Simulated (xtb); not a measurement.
C3H12BN, triplet, at the geometry of the source list (a higher spin typed on purpose: for a closed-shell molecule this is an excited state). Base run: GFN0-xTB (xtb).

Here is a job for xtb.
```
$ xtb mol.xyz --gfn 0 --uhf 2 --json

# file mol.xyz
17

B      0.73750000     1.03520000     0.98470000
H      1.90450000     0.92400000     0.77220000
H      0.32390000     2.11630000     0.70250000
H      0.44290000     0.70950000     2.09220000
C      0.28370000     0.31700000    -1.41040000
N     -0.02000000    -0.02810000    -0.02680000
C     -1.46080000     0.04080000     0.18640000
C      0.44840000    -1.38070000     0.25100000
H     -0.19710000    -0.37960000    -2.10670000
H      1.36090000     0.29130000    -1.56150000
H     -0.06310000     1.32760000    -1.61550000
H     -1.68590000    -0.21350000     1.22000000
H     -1.99290000    -0.64740000    -0.48030000
H     -1.80510000     1.05680000     0.00480000
H     -0.04610000    -2.11190000    -0.39860000
H      1.52390000    -1.43000000     0.09490000
H      0.24530000    -1.62730000     1.29110000
```

The base run was repeated with changes; each row names its change, and settings that it needs were set with it.

```
change        ΔE vs base (kJ/mol)
------------  -------------------
base                         0.00
file = coord                 0.00
acc = 1000                   0.00
etemp = 10                   3.34
acc = 30                     0.00
acc = 0.1                    0.00
etemp = 3000                -64.4
```
